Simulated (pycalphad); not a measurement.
Computed with pycalphad from the COST 507 light-alloy database (1999), at 1 atm. No gas phase is included, though pure Mg would boil below 1600 K. These are 1990s assessments: newer ones move some temperatures and phases. Diffusion is slow at the low end, where real alloys seldom reach equilibrium.

Problem. How does the equilibrium phase assembly of Mg-51.97Al (at.%) change on cooling from 1600 K to 350 K?

Solution. 
| T (K) | phases above | phases below |
|---|---|---|
| 732.9 | LIQUID | ALMG_GAMMA + LIQUID |
| 722.6 | ALMG_GAMMA + LIQUID | ALMG_BETA + ALMG_GAMMA |
| 683.0 | ALMG_BETA + ALMG_GAMMA | ALMG_EPS + ALMG_GAMMA |
| 523.2 | ALMG_EPS + ALMG_GAMMA | ALMG_BETA + ALMG_GAMMA |
Changes were sought between steps of 50 K, so a narrower field can be missed.

Database names, with the compositions (at.%) that they take in these runs: ALMG_GAMMA: Mg 49-57 Al 43-51; ALMG_BETA: Al 61 Mg 39; ALMG_EPS: Al 57 Mg 43.
